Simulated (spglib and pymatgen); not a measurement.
```cif
data_CoTe2
_chemical_formula_sum 'Co1 Te2'
_space_group_name_H-M_alt 'P-3m1'
_space_group_IT_number 164
_space_group_name_Hall '-P 3 2"'
_cell_length_a 3.75736
_cell_length_b 3.75736
_cell_length_c 5.62776
_cell_angle_alpha 90.000
_cell_angle_beta 90.000
_cell_angle_gamma 120.000
loop_
_atom_site_label
_atom_site_type_symbol
_atom_site_symmetry_multiplicity
_atom_site_Wyckoff_symbol
_atom_site_fract_x
_atom_site_fract_y
_atom_site_fract_z
_atom_site_occupancy
Co1 Co 1 a 0.00000 0.00000 0.00000 1
Te1 Te 2 d 0.33333 0.66667 0.23538 1
```

Question: Compute the powder pattern for Cu Kα radiation (λ = 1.54184 Å).

Answer: Simulated powder pattern, Cu Kα, λ = 1.54184 Å (kinematic, ideal powder, no thermal factors, no anomalous dispersion; the 30 strongest lines at most, above 1 %, up to 2θ = 90°):

| 2θ (°) | I/Imax (%) | hkl |
|---|---|---|
| 15.75 | 14 | (0001) |
| 27.41 | 5.6 | (1 0 -1 0) |
| 31.77 | 100 | (0 1 -1 1)+(1 0 -1 1) |
| 31.80 | 11 | (0002) |
| 42.47 | 33 | (0 1 -1 2)+(1 0 -1 2) |
| 48.45 | 30 | (1 1 -2 0) |
| 51.27 | 3.7 | (1 1 -2 1) |
| 56.63 | 20 | (1 0 -1 3)+(0 1 -1 3) |
| 59.11 | 17 | (2 0 -2 1)+(0 2 -2 1) |
| 59.13 | 12 | (1 1 -2 2) |
| 66.37 | 8.3 | (2 0 -2 2)+(0 2 -2 2) |
| 66.45 | 3.4 | (0004) |
| 73.31 | 1.7 | (0 1 -1 4)+(1 0 -1 4) |
| 77.69 | 7.9 | (0 2 -2 3)+(2 0 -2 3) |
| 79.82 | 14 | (1 2 -3 1)+(2 1 -3 1) |
| 86.33 | 8.0 | (1 2 -3 2)+(2 1 -3 2) |
| 86.40 | 10.0 | (1 1 -2 4) |

The structure is the DFT-relaxed one (GGA, GGA+U or r2SCAN) of Materials Project entry mp-1009641. By spglib and pymatgen, symprec 0.01 Å.
